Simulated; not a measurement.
## A single-molecule junction: tetrazine-free diazine with nitrile ends, between Au atomic chains

Wanted: the relaxed junction, T(E), conductance and thermopower.

Method: DFT PBE, plane waves, PAW; relaxation of a junction, electrodes held but for their tips, in the first sound run; inputs show where later runs differ.

## 1. Starting point

The cell holds 24 atoms: 12 Au, 4 N, 6 C and 2 H. Cell: a = 9.830 Å, b = 7.000 Å, c = 40.927 Å, α = 90.0°, β = 90.0°, γ = 90.0°. Electrodes: Au atomic chain; the apex atoms were set 12.327 Å apart; the free molecule is N#Cc1ccc(C#N)nn1. Regions: lower lead, 6 atoms (6 Au); bridge, 12 atoms (4 N, 6 C and 2 H); upper lead, 6 atoms (6 Au). Vacuum lies along a and b. The structure is stacked along c, and the current runs across the ab planes.

Coordinates:

```xyz
24
Lattice="9.8300 0.0000 0.0000 0.0000 7.0000 0.0000 0.0000 0.0000 40.9267" Properties=species:S:1:pos:R:3
Au    4.2742    3.5000    0.0000
Au    4.2742    3.5000    2.6000
Au    4.2742    3.5000    5.2000
Au    4.2742    3.5000    7.8000
Au    4.2742    3.5000   10.4000
Au    4.2742    3.5000   13.0000
N     4.3155    3.5000   15.2145
C     4.3372    3.5000   16.3760
C     4.4239    3.5000   17.8051
C     5.6430    3.5000   18.4659
C     5.6430    3.5000   19.8608
C     4.4239    3.5000   20.5216
N     3.2511    3.5000   19.8511
N     3.2511    3.5000   18.4756
C     4.3372    3.5000   21.9507
N     4.3155    3.5000   23.1122
H     6.5789    3.5000   17.9143
H     6.5789    3.5000   20.4124
Au    4.2742    3.5000   25.3267
Au    4.2742    3.5000   27.9267
Au    4.2742    3.5000   30.5267
Au    4.2742    3.5000   33.1267
Au    4.2742    3.5000   35.7267
Au    4.2742    3.5000   38.3267
```

## 2. Relaxing the junction

The bridge and the electrodes' tips relax, while 8 atoms stay at the lead's spacing, so that the ends still repeat as a lead. A lower cutoff serves here, since only the geometry is wanted.

Input file input.yaml:

```yaml
crystal:
  lattice:
    - [9.83, 0.0, 0.0]
    - [0.0, 7.0, 0.0]
    - [0.0, 0.0, 40.9266927532]
  atoms:
    - { symbol: Au, position: [0.434807626, 0.499999482, 0.0] }
    - { symbol: Au, position: [0.434807626, 0.499999482, 0.063528221] }
    - { symbol: Au, position: [0.434807626, 0.499999482, 0.127056443] }
    - { symbol: Au, position: [0.434807626, 0.499999482, 0.190584664] }
    - { symbol: Au, position: [0.434807626, 0.499999482, 0.254112886] }
    - { symbol: Au, position: [0.434807626, 0.499999482, 0.317641107] }
    - { symbol: "N", position: [0.439013151, 0.500000596, 0.371750394] }
    - { symbol: C, position: [0.441218968, 0.50000118, 0.400130967] }
    - { symbol: C, position: [0.450036666, 0.500001124, 0.435049176] }
    - { symbol: C, position: [0.57406076, 0.500000396, 0.451193748] }
    - { symbol: C, position: [0.574060759, 0.499998049, 0.485278125] }
    - { symbol: C, position: [0.450036423, 0.499997912, 0.501422603] }
    - { symbol: "N", position: [0.330729566, 0.499999295, 0.485039973] }
    - { symbol: "N", position: [0.330729715, 0.500000476, 0.451431725] }
    - { symbol: C, position: [0.441218382, 0.499998046, 0.536340819] }
    - { symbol: "N", position: [0.439012767, 0.49999854, 0.564721383] }
    - { symbol: H, position: [0.669270346, 0.500002831, 0.437717366] }
    - { symbol: H, position: [0.669270434, 0.499997169, 0.4987545] }
    - { symbol: Au, position: [0.434807626, 0.499999482, 0.618830671] }
    - { symbol: Au, position: [0.434807626, 0.499999482, 0.682358893] }
    - { symbol: Au, position: [0.434807626, 0.499999482, 0.745887114] }
    - { symbol: Au, position: [0.434807626, 0.499999482, 0.809415336] }
    - { symbol: Au, position: [0.434807626, 0.499999482, 0.872943557] }
    - { symbol: Au, position: [0.434807626, 0.499999482, 0.936471779] }
kpoints:
  mp_grid: { grid: [1, 1, 1] }
scf:
  occupations: { method: fermi_dirac, width: 0.1 }
hamiltonian:
  xc: pbe
relax:
  constraints: [{ sites: [0, 1, 2, 3, 20, 21, 22, 23] }]
  f_tol: 0.07
  max_steps: 30
basis:
  ecutwfc: "340 eV"
```

Run with:

```bash
$ dft run input.yaml --threads 8 --pin off --max-ram 16384MiB --backend cpu --events-out ev --progress --plain --runs-dir out
```

Numbers of over 12 decimals in the logs are rounded to 6 here.

Log:

```text
Warning: the atoms were moved onto the symmetric positions of the space group found under crystal.symmetry.tolerance 1.0e-5 (fractional; no operation is sought that the atoms, as they stand in a round, miss by more than twice it, and no atom is moved by as much as it), and the run uses the moved positions. Before a round's move an operation carried an atom to 4.58e-5 Å from where it should land, the largest such dist [...]
Warning: basis.ecutwfc = 340 eV is below the records' recommended 420 eV, and the density's cutoff is lower with it unless basis.ecutrho_ratio is high enough to keep the records' density cutoff: compare with a run at a higher cutoff
Engine: dft, aarch64-unknown-linux-gnu
Pseudopotentials: kind: paw
Pseudopotential: Au, paw, valence charge 19, recommended cutoff 420 eV (normal), Au.paw
Pseudopotential: N, paw, valence charge 5, recommended cutoff 420 eV (normal), N.paw
Pseudopotential: C, paw, valence charge 4, recommended cutoff 420 eV (normal), C.paw
Pseudopotential: H, paw, valence charge 1, recommended cutoff 420 eV (normal), H.paw
Functional definition: PBE
  parameter kappa = 0.804
  parameter beta = 0.066725
  exchange = pbe_x(kappa = kappa, mu = beta*pi^2/3)
  correlation = pbe_c(beta = beta)
Crystal: 24 atoms, lattice volume = 2816.166 Å³
Basis set: ecut = 340 eV, 40071 PW (Γ), exchange–correlation on 120×90×500 points (8 copies of the dense FFT grid, shifted against one another)
Bands: 165, of which v1, the nominal top of the filled ones, is band 137 counted from 1 (136 counted from 0)
Symmetry: 4 space group operations
Space group: Pmm2 (ITA 25), of the structure as read, at distance tolerance 1.4e-4 Å
k-points: 1
Non-local potential: Au, projectors of the file, l = 0: 3, l = 1: 2, l = 2: 2, l = 3: 1
Non-local potential: N, projectors of the file, l = 0: 2, l = 1: 2, l = 2: 1
Non-local potential: C, projectors of the file, l = 0: 2, l = 1: 2, l = 2: 1
Non-local potential: H, projectors of the file, l = 0: 2, l = 1: 1
PAW form: soft (Blöchl's): semilocal exchange-correlation on the pseudo side does not see the compensation charge
PAW one-centre angular grid: Au, 590 points (default); XC on 64 Gauss nodes
PAW one-centre angular grid: N, 110 points (default); XC on 64 Gauss nodes
PAW one-centre angular grid: C, 110 points (default); XC on 64 Gauss nodes
PAW one-centre angular grid: H, 110 points (default); XC on 64 Gauss nodes
Initial density: superposition of atomic densities (neutral atoms: chi_scale 0, normalization atom), corrected by the library's trained network
Initial wavefunctions: pseudopotential atomic-orbital guess
Functional: x = pbe(κ = 0.804, μ = 0.219515), c = pbe(β = 0.066725)
SCF iter   1: F=—  HF=-160843.836876 eV  |F-HF|=—  |Δ(HF+E_count)|=         —  Δρ=4.82e-3  dr2=4.00e0  ethr=1.77e-3  ⟨swp⟩=9.0  Hψ=754  notcnv=0  defer=4
preconditioner: auto → LDOS  [insulator: Δε(μ)=0.349 eV  Ē_g=7.421 eV  σ=0.100 eV  W_gap=0.64  n_scr=284 (ndim 8)  ℏωp=9.3 eV  f_vac=0.757  D(μ)=9.54/eV (n_scr^D=20)  ε∞_Penn≈2.6  β→1.0]
SCF iter   2: F=—  HF=-160843.822418 eV  |F-HF|=—  |Δ(HF+E_count)|=   1.45e-2  Δρ=8.75e-3  dr2=5.35e0  ethr=1.46e-3  ⟨swp⟩=4.0  Hψ=361  notcnv=0  defer=18
SCF iter   3: F=—  HF=-160843.074645 eV  |F-HF|=—  |Δ(HF+E_count)|=   7.48e-1  Δρ=3.22e-3  dr2=1.21e0  ethr=1.46e-3  ⟨swp⟩=3.0  Hψ=291  notcnv=0  defer=15
SCF iter   4: F=—  HF=-160843.181451 eV  |F-HF|=—  |Δ(HF+E_count)|=   1.07e-1  Δρ=5.48e-3  dr2=1.62e0  ethr=4.40e-4  ⟨swp⟩=4.0  Hψ=382  notcnv=0  defer=17
SCF iter   5: F=—  HF=-160842.921979 eV  |F-HF|=—  |Δ(HF+E_count)|=   2.59e-1  Δρ=2.47e-3  dr2=4.33e-1  ethr=4.40e-4  ⟨swp⟩=2.0  Hψ=246  notcnv=0  defer=17
SCF iter   6: F=—  HF=-160842.853090 eV  |F-HF|=—  |Δ(HF+E_count)|=   6.89e-2  Δρ=5.88e-4  dr2=4.11e-2  ethr=1.58e-4  ⟨swp⟩=3.0  Hψ=285  notcnv=0  defer=16
SCF iter   7: F=—  HF=-160842.850111 eV  |F-HF|=—  |Δ(HF+E_count)|=   2.98e-3  Δρ=2.76e-4  dr2=1.68e-2  ethr=1.50e-5  ⟨swp⟩=2.0  Hψ=196  notcnv=0  defer=16
SCF iter   8: F=—  HF=-160842.849595 eV  |F-HF|=—  |Δ(HF+E_count)|=   5.16e-4  Δρ=9.25e-5  dr2=8.87e-4  ethr=6.13e-6  ⟨swp⟩=1.0  Hψ=148  notcnv=0  defer=16
SCF iter   9: F=—  HF=-160842.849690 eV  |F-HF|=—  |Δ(HF+E_count)|=   9.49e-5  Δρ=6.52e-5  dr2=5.21e-4  ethr=3.24e-7  ⟨swp⟩=2.0  Hψ=239  notcnv=0  defer=16
SCF iter  10: F=—  HF=-160842.849702 eV  |F-HF|=—  |Δ(HF+E_count)|=   1.23e-5  Δρ=4.36e-5  dr2=2.65e-4  ethr=1.90e-7  ⟨swp⟩=1.0  Hψ=148  notcnv=0  defer=16
SCF iter  11: F=-160842.849702 eV  HF=-160842.849718 eV  |F-HF|=1.62e-5  |Δ(HF+E_count)|=   1.61e-5  Δρ=1.91e-5  dr2=2.68e-5  ethr=3.65e-8  ⟨swp⟩=3.0  Hψ=531  notcnv=0
SCF 1 converged in 11 iterations: F = -160842.849702 eV  dr2 = 2.68e-5
  greatest PAW one-centre occupation: 1.001 electrons in one spin orbital (limit 2), on the Au atom at site 18 (counted from 0), in its partial waves of l = 0
relax step   1: F+E_penalty+E_count = -160842.84970178 eV  Δ(F+E_penalty+E_count) = +0.000e0 eV  max|allowed force component| = 1.974e0 eV/Å  Δτ_max = 0.0000 Å  (11 SCF iters, dr2 threshold 1.00e-4 eV, accepted)
Initial density: handed on by an earlier stage of this run
Initial wavefunctions: those handed on with the density
iter 1 solved again at ethr=6.18e-5 eV; its pass at ethr=3.10e-3 eV (dr2=1.69e-1 eV) is discarded
SCF iter   1: F=—  HF=-160843.114162 eV  |F-HF|=—  |Δ(HF+E_count)|=         —  Δρ=2.71e-3  dr2=1.34e-1  ethr=6.18e-5  ⟨swp⟩=2.0  Hψ=633  notcnv=0  defer=15
preconditioner: auto → LDOS  [metal: Δε(μ)=0.240 eV  Ē_g=6.824 eV  σ=0.100 eV  W_gap=0.49  n_scr=284 (ndim 8)  ℏωp=9.2 eV  f_vac=0.758  D(μ)=13.82/eV (n_scr^D=36)  β→1.0]
SCF iter   2: F=—  HF=-160843.115628 eV  |F-HF|=—  |Δ(HF+E_count)|=   1.47e-3  Δρ=1.68e-3  dr2=1.17e-1  ethr=4.89e-5  ⟨swp⟩=2.0  Hψ=300  notcnv=0  defer=15
SCF iter   3: F=—  HF=-160843.090747 eV  |F-HF|=—  |Δ(HF+E_count)|=   2.49e-2  Δρ=3.92e-4  dr2=8.71e-3  ethr=4.25e-5  ⟨swp⟩=2.0  Hψ=275  notcnv=0  defer=15
SCF iter   4: F=—  HF=-160843.089027 eV  |F-HF|=—  |Δ(HF+E_count)|=   1.72e-3  Δρ=1.05e-4  dr2=7.80e-4  ethr=3.18e-6  ⟨swp⟩=3.0  Hψ=285  notcnv=0  defer=13
SCF iter   5: F=—  HF=-160843.089083 eV  |F-HF|=—  |Δ(HF+E_count)|=   5.60e-5  Δρ=4.93e-5  dr2=2.16e-4  ethr=2.85e-7  ⟨swp⟩=3.0  Hψ=319  notcnv=0  defer=13
SCF iter   6: F=-160843.089086 eV  HF=-160843.089130 eV  |F-HF|=4.42e-5  |Δ(HF+E_count)|=   4.71e-5  Δρ=2.60e-5  dr2=7.28e-5  ethr=3.65e-8  ⟨swp⟩=3.0  Hψ=521  notcnv=0
SCF 2 converged in 6 iterations: F = -160843.089086 eV  dr2 = 7.28e-5
[...]
SCF iter   6: F=—  HF=-160843.140101 eV  |F-HF|=—  |Δ(HF+E_count)|=   4.56e-5  Δρ=3.41e-5  dr2=1.00e-4  ethr=1.09e-7  ⟨swp⟩=1.0  Hψ=152  notcnv=0  defer=13
SCF iter   7: F=-160843.140120 eV  HF=-160843.140126 eV  |F-HF|=5.67e-6  |Δ(HF+E_count)|=   2.47e-5  Δρ=1.20e-5  dr2=1.18e-5  ethr=3.04e-8  ⟨swp⟩=3.0  Hψ=529  notcnv=0
SCF 3 converged in 7 iterations: F = -160843.140120 eV  dr2 = 1.18e-5
relax step   3: F+E_penalty+E_count = -160843.14012040 eV  Δ(F+E_penalty+E_count) = -5.103e-2 eV  max|allowed force component| = 6.946e-1 eV/Å  Δτ_max = 0.1446 Å  (7 SCF iters, dr2 threshold 8.32e-5 eV, accepted)
[... from here on, the SCF cycles and remarks between the steps are left out ...]
relax step   4: F+E_penalty+E_count = -160842.99439258 eV  Δ(F+E_penalty+E_count) = +1.457e-1 eV  max|allowed force component| = 1.753e0 eV/Å  Δτ_max = 0.0581 Å  (7 SCF iters, dr2 threshold 1.00e-4 eV, rejected (line search))
relax step   5: F+E_penalty+E_count = -160843.17159880 eV  Δ(F+E_penalty+E_count) = -3.148e-2 eV  max|allowed force component| = 1.863e-1 eV/Å  Δτ_max = 0.0283 Å  (8 SCF iters, accepted)
relax step   6: F+E_penalty+E_count = -160843.17641184 eV  Δ(F+E_penalty+E_count) = -4.813e-3 eV  max|allowed force component| = 1.868e-1 eV/Å  Δτ_max = 0.0259 Å  (8 SCF iters, accepted)
relax step   7: F+E_penalty+E_count = -160843.17687095 eV  Δ(F+E_penalty+E_count) = -4.591e-4 eV  max|allowed force component| = 7.822e-2 eV/Å  Δτ_max = 0.0061 Å  (7 SCF iters, accepted)
relax step   8: F+E_penalty+E_count = -160843.17793639 eV  Δ(F+E_penalty+E_count) = -1.065e-3 eV  max|allowed force component| = 1.358e-1 eV/Å  Δτ_max = 0.0385 Å  (7 SCF iters, accepted)
relax step   9: F+E_penalty+E_count = -160843.18330190 eV  Δ(F+E_penalty+E_count) = -5.366e-3 eV  max|allowed force component| = 8.306e-2 eV/Å  Δτ_max = 0.0580 Å  (8 SCF iters, accepted)
relax step  10: F+E_penalty+E_count = -160843.22303745 eV  Δ(F+E_penalty+E_count) = -3.974e-2 eV  max|allowed force component| = 2.227e-1 eV/Å  Δτ_max = 0.2000 Å  (11 SCF iters, accepted)
relax step  11: F+E_penalty+E_count = -160843.26262905 eV  Δ(F+E_penalty+E_count) = -3.959e-2 eV  max|allowed force component| = 2.748e-1 eV/Å  Δτ_max = 0.1904 Å  (7 SCF iters, dr2 threshold 1.86e-5 eV, accepted)
relax step  12: F+E_penalty+E_count = -160843.27738587 eV  Δ(F+E_penalty+E_count) = -1.476e-2 eV  max|allowed force component| = 4.355e-2 eV/Å  Δτ_max = 0.1930 Å  (6 SCF iters, dr2 threshold 7.55e-5 eV, accepted)
iter 1 solved again at ethr=1.57e-8 eV; its pass at ethr=3.10e-3 eV (dr2=4.30e-5 eV) is discarded
SCF iter   1: F=—  HF=-160843.277274 eV  |F-HF|=—  |Δ(HF+E_count)|=         —  Δρ=2.20e-5  dr2=4.30e-5  ethr=1.57e-8  ⟨swp⟩=1.0  Hψ=388  notcnv=0  defer=13
preconditioner: auto → LDOS  [insulator: Δε(μ)=0.289 eV  Ē_g=6.812 eV  σ=0.100 eV  W_gap=0.59  n_scr=284 (ndim 8)  ℏωp=9.2 eV  f_vac=0.757  D(μ)=12.55/eV (n_scr^D=30)  ε∞_Penn≈2.8  β→1.0]
SCF iter   2: F=—  HF=-160843.277420 eV  |F-HF|=—  |Δ(HF+E_count)|=   1.46e-4  Δρ=1.90e-5  dr2=1.86e-5  ethr=1.57e-8  ⟨swp⟩=3.0  Hψ=234  notcnv=0  defer=13
SCF iter   3: F=—  HF=-160843.277418 eV  |F-HF|=—  |Δ(HF+E_count)|=   2.44e-6  Δρ=9.68e-6  dr2=8.88e-6  ethr=6.80e-9  ⟨swp⟩=2.0  Hψ=269  notcnv=0  defer=13
SCF iter   4: F=—  HF=-160843.277418 eV  |F-HF|=—  |Δ(HF+E_count)|=   3.72e-7  Δρ=6.30e-6  dr2=2.57e-6  ethr=3.24e-9  ⟨swp⟩=2.0  Hψ=211  notcnv=0  defer=13
SCF iter   5: F=—  HF=-160843.277418 eV  |F-HF|=—  |Δ(HF+E_count)|=   3.21e-7  Δρ=2.39e-6  dr2=3.33e-7  ethr=9.40e-10  ⟨swp⟩=2.0  Hψ=224  notcnv=0  defer=13
SCF iter   6: F=-160843.277418 eV  HF=-160843.277418 eV  |F-HF|=1.15e-8  |Δ(HF+E_count)|=   7.68e-9  Δρ=1.09e-6  dr2=6.52e-8  ethr=3.65e-11  ⟨swp⟩=5.0  Hψ=534  notcnv=0
SCF 13 converged in 6 iterations: F = -160843.277418 eV  dr2 = 6.52e-8
relax step  13: F+E_penalty+E_count = -160843.27741834 eV  Δ(F+E_penalty+E_count) = -3.247e-5 eV  max|allowed force component| = 4.336e-2 eV/Å  Δτ_max = 0.0000 Å  (6 SCF iters, accepted)
SCF converged after 6 iterations
Free energy (F): -160843.277418 eV
Harris-Foulkes:  -160843.277418 eV  (|F-HF|=1.15e-8)
Internal energy: -160842.825649 eV  (E = F + TS)
E sigma→0 (E₀):  -160843.051534 eV
Entropy (-TS):   -0.451769 eV (-18.824 meV/atom)
Fermi energy:    -3.556035 eV
--- Per-component energies (eV) ---
  E_band       = -8045.211012
  E_kinetic    = 8341.008295
  E_local      = -83094.798277  (includes V_loc(G=0)·N_el)
  E_nonlocal   = 1246.377005
  E_hartree    = 36938.663854
  E_xc         = -3246.273215
  E_vxc        = -3934.576288  (∫ρ·V_xc dr)
  E_paw        = -117596.638856  (= ΣΔE_a)
  E_vpaw       = -4480.580051  (= ΣTr[D̂ρ^β])
  E_aug_tail   = 0.041211  (compensation charges beyond the density's cutoff)
  E_ewald      = -3431.205667
  E_smearing   = -0.451769  (= −TS)
  E_closure    = 0.000000  (closes the sum)
  Σ components = -160843.277418   (vs F -160843.277418, Δ=0.00e0)
--- Forces (eV/Å), atoms counted from 1 ---
  atom   1  Au    -0.01015293     0.00000000     0.04486121
  atom   2  Au     0.03425921    -0.00000000    -0.10067688
  atom   3  Au     0.03973026     0.00000000     0.22368902
  atom   4  Au    -0.06483510     0.00000000     0.54731776
  atom   5  Au    -0.04103089     0.00000000     0.02407307
  atom   6  Au     0.03122855    -0.00000000    -0.02028868
  atom   7  N     -0.00847150     0.00000000     0.00257779
  atom   8  C      0.00273126    -0.00000000    -0.01707862
  atom   9  C     -0.02122589     0.00000000     0.04149631
  atom  10  C     -0.00420168    -0.00000000    -0.02232563
  atom  11  C     -0.00420168     0.00000000     0.02232563
  atom  12  C     -0.02122589    -0.00000000    -0.04149631
  atom  13  N      0.03362592     0.00000000     0.04336146
  atom  14  N      0.03362592    -0.00000000    -0.04336146
  atom  15  C      0.00273126     0.00000000     0.01707862
  atom  16  N     -0.00847150    -0.00000000    -0.00257779
  atom  17  H      0.00833704     0.00000000     0.00651515
  atom  18  H      0.00833704    -0.00000000    -0.00651515
  atom  19  Au     0.03122855     0.00000000     0.02028868
  atom  20  Au    -0.04103089    -0.00000000    -0.02407307
  atom  21  Au    -0.06483510    -0.00000000    -0.54731776
  atom  22  Au     0.03973026    -0.00000000    -0.22368902
  atom  23  Au     0.03425921     0.00000000     0.10067688
  atom  24  Au    -0.01015293    -0.00000000    -0.04486121
  max |Σ_I F_I| component: 1.15e-5 eV/Å
--- Relaxed structure (13 steps of the walk, 12 accepted, 0 SCFs on fresh bases) ---
  F+E_penalty+E_count = -160843.27741834 eV   max|allowed force component| = 4.336e-2 eV/Å
  atoms:
    - { symbol: Au, position: [0.434808, 0.500000, 4.249999987354646e-9] }
    - { symbol: Au, position: [0.434808, 0.500000, 0.063528] }
    - { symbol: Au, position: [0.434808, 0.500000, 0.127056] }
    - { symbol: Au, position: [0.434808, 0.500000, 0.190585] }
    - { symbol: Au, position: [0.504508, 0.500000, 0.257773] }
    - { symbol: Au, position: [0.454780, 0.500000, 0.320229] }
    - { symbol: N, position: [0.443529, 0.500000, 0.371346] }
    - { symbol: C, position: [0.444689, 0.500000, 0.399990] }
    - { symbol: C, position: [0.453183, 0.500000, 0.435104] }
    - { symbol: C, position: [0.580032, 0.500000, 0.451320] }
    - { symbol: C, position: [0.580032, 0.500000, 0.485151] }
    - { symbol: C, position: [0.453183, 0.500000, 0.501368] }
    - { symbol: N, position: [0.332680, 0.500000, 0.484312] }
    - { symbol: N, position: [0.332680, 0.500000, 0.452160] }
    - { symbol: C, position: [0.444689, 0.500000, 0.536482] }
    - { symbol: N, position: [0.443529, 0.500000, 0.565126] }
    - { symbol: H, position: [0.674962, 0.500000, 0.437522] }
    - { symbol: H, position: [0.674962, 0.500000, 0.498950] }
    - { symbol: Au, position: [0.454780, 0.500000, 0.616242] }
    - { symbol: Au, position: [0.504508, 0.500000, 0.678699] }
    - { symbol: Au, position: [0.434808, 0.500000, 0.745887] }
    - { symbol: Au, position: [0.434808, 0.500000, 0.80941534025] }
    - { symbol: Au, position: [0.434808, 0.500000, 0.872944] }
    - { symbol: Au, position: [0.434808, 0.500000, 0.936472] }
```

Wall time 36 s (8 threads of Arm Neoverse V2, shared host); peak memory 1.6 GiB.

Relaxation path:

| step | energy less that of the first step (eV) | largest force component (eV/Å) |
| --- | --- | --- |
| 1 | 0.0000 | 1.9745 |
| 2 | -0.2394 | 1.1541 |
| 3 | -0.2904 | 0.6946 |
| 4 | -0.1447 | 1.7530 |
| 5 | -0.3219 | 0.1863 |
| 6 | -0.3267 | 0.1868 |
| 7 | -0.3272 | 0.0782 |
| 8 | -0.3282 | 0.1358 |
| 9 | -0.3336 | 0.0831 |
| 10 | -0.3733 | 0.2227 |
| 11 | -0.4129 | 0.2748 |
| 12 | -0.4277 | 0.0436 |
| 13 | -0.4277 | 0.0434 |

Relaxation step 4 was tried and not accepted.

The run keeps the 4 symmetry operations that it works with, so distortions that break them were not tested.

The atoms that moved most (Å):

| atom | dx | dy | dz | length |
| --- | --- | --- | --- | --- |
| Au5 | 0.685 | 0.000 | 0.150 | 0.701 |
| Au20 | 0.685 | 0.000 | -0.150 | 0.701 |
| Au6 | 0.196 | 0.000 | 0.106 | 0.223 |
| Au19 | 0.196 | 0.000 | -0.106 | 0.223 |
| C11 | 0.059 | 0.000 | -0.005 | 0.059 |
| C10 | 0.059 | 0.000 | 0.005 | 0.059 |
| H17 | 0.056 | 0.000 | -0.008 | 0.057 |
| H18 | 0.056 | 0.000 | 0.008 | 0.057 |

Final coordinates:

```xyz
24
Lattice="9.8300 0.0000 0.0000 0.0000 7.0000 0.0000 0.0000 0.0000 40.9267" Properties=species:S:1:pos:R:3
Au    4.2742    3.5000    0.0000
Au    4.2742    3.5000    2.6000
Au    4.2742    3.5000    5.2000
Au    4.2742    3.5000    7.8000
Au    4.9593    3.5000   10.5498
Au    4.4705    3.5000   13.1059
N     4.3599    3.5000   15.1979
C     4.3713    3.5000   16.3703
C     4.4548    3.5000   17.8074
C     5.7017    3.5000   18.4711
C     5.7017    3.5000   19.8556
C     4.4548    3.5000   20.5193
N     3.2702    3.5000   19.8213
N     3.2702    3.5000   18.5054
C     4.3713    3.5000   21.9564
N     4.3599    3.5000   23.1287
H     6.6349    3.5000   17.9063
H     6.6349    3.5000   20.4204
Au    4.4705    3.5000   25.2208
Au    4.9593    3.5000   27.7769
Au    4.2742    3.5000   30.5267
Au    4.2742    3.5000   33.1267
Au    4.2742    3.5000   35.7267
Au    4.2742    3.5000   38.3267
```

This step gave:

| Property | Result |
| --- | --- |
| energy at zero smearing | -160843.0515 eV |

The largest force component on a free atom ends at 0.043 eV/Å, under the limit of 0.07. The apex atoms end 12.11 Å apart, and their nearest bridge atoms lie at 2.09 Å (Au–N) and 2.09 Å (Au–N).

[end of part 1 of 3]

[Logs are printed without paths, hosts, clocks, repeated set-up lines and the standing remarks that a program may print on its own settings, such as how far it seeks lower states.]

[Hosts, paths, dates, database ids (printed as entryN), source tags and the programs' standing remarks are cut or masked in the printed files.]
